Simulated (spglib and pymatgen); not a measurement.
Space group P-3c1 (No. 165); a = 6.909 Å, b = 6.909 Å, c = 7.129 Å, α = 90.00°, β = 90.00°, γ = 120.00°

```json
[
 {"atom": "Cu", "site": "12g", "symmetry": "1", "x": "0.3750", "y": "0.0647", "z": "0.0760"},
 {"atom": "Cu", "site": "4d", "symmetry": "3..", "x": "0.3333", "y": "0.6667", "z": "0.1729"},
 {"atom": "Cu", "site": "2a", "symmetry": "32.", "x": "0.0000", "y": "0.0000", "z": "0.2500"},
 {"atom": "P", "site": "6f", "symmetry": ".2.", "x": "0.3358", "y": "0.3358", "z": "0.2500"}
]
```

List all atoms of the conventional cell.

24 atoms, in fractional coordinates:

```json
[
 {"atom": "Cu", "x": "0.0647", "y": "0.3750", "z": "0.4240"},
 {"atom": "Cu", "x": "0.0647", "y": "0.6897", "z": "0.9240"},
 {"atom": "Cu", "x": "0.3103", "y": "0.3750", "z": "0.9240"},
 {"atom": "Cu", "x": "0.3103", "y": "0.9353", "z": "0.4240"},
 {"atom": "Cu", "x": "0.3750", "y": "0.0647", "z": "0.0760"},
 {"atom": "Cu", "x": "0.3750", "y": "0.3103", "z": "0.5760"},
 {"atom": "Cu", "x": "0.6250", "y": "0.6897", "z": "0.4240"},
 {"atom": "Cu", "x": "0.6250", "y": "0.9353", "z": "0.9240"},
 {"atom": "Cu", "x": "0.6897", "y": "0.0647", "z": "0.5760"},
 {"atom": "Cu", "x": "0.6897", "y": "0.6250", "z": "0.0760"},
 {"atom": "Cu", "x": "0.9353", "y": "0.3103", "z": "0.0760"},
 {"atom": "Cu", "x": "0.9353", "y": "0.6250", "z": "0.5760"},
 {"atom": "Cu", "x": "0.3333", "y": "0.6667", "z": "0.1729"},
 {"atom": "Cu", "x": "0.3333", "y": "0.6667", "z": "0.6729"},
 {"atom": "Cu", "x": "0.6667", "y": "0.3333", "z": "0.3271"},
 {"atom": "Cu", "x": "0.6667", "y": "0.3333", "z": "0.8271"},
 {"atom": "Cu", "x": "0.0000", "y": "0.0000", "z": "0.2500"},
 {"atom": "Cu", "x": "0.0000", "y": "0.0000", "z": "0.7500"},
 {"atom": "P", "x": "0.0000", "y": "0.3358", "z": "0.7500"},
 {"atom": "P", "x": "0.0000", "y": "0.6642", "z": "0.2500"},
 {"atom": "P", "x": "0.3358", "y": "0.0000", "z": "0.7500"},
 {"atom": "P", "x": "0.3358", "y": "0.3358", "z": "0.2500"},
 {"atom": "P", "x": "0.6642", "y": "0.0000", "z": "0.2500"},
 {"atom": "P", "x": "0.6642", "y": "0.6642", "z": "0.7500"}
]
```

Structure: Materials Project mp-14012, relaxed with DFT. Analysis: spglib and pymatgen, 0.01 Å.
